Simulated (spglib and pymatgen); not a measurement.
Space group P-3m1 (No. 164); a = b = 6.3607 Å, c = 4.9703 Å, α = β = 90.00°, γ = 120.00°

```csv
atom,site,symmetry,x,y,z
Cs,2d,3m.,0.6667,0.3333,0.3045
Hf,1a,-3m.,0.0000,0.0000,0.0000
F,6i,.m.,0.1511,0.3021,0.2215
```

In the conventional cell, repeated periodically, the Cs atom at (0.6667, 0.3333, 0.3045) of the first cell is removed; no atom relaxes.

Task: What space group results, and how do the sites split?

Result: Trigonal, point group 3m (order 6, from 12), Pearson symbol hP8. Sites in one of the equivalent settings:

Space group P3m1 (No. 156); a = b = 6.3607 Å, c = 4.9703 Å, α = β = 90.00°, γ = 120.00°

| atom | site | symmetry | x | y | z |
|---|---|---|---|---|---|
| Cs | 1b | 3m. | 0.3333 | 0.6667 | 0.6955 |
| Hf | 1a | 3m. | 0.0000 | 0.0000 | 0.0000 |
| F | 3d | .m. | 0.3021 | 0.1511 | 0.7785 |
| F | 3d | .m. | 0.1511 | 0.3021 | 0.2215 |

Coordinates from mp-13948 of the Materials Project (computed, not measured). Worked out with spglib and pymatgen to 0.01 Å.
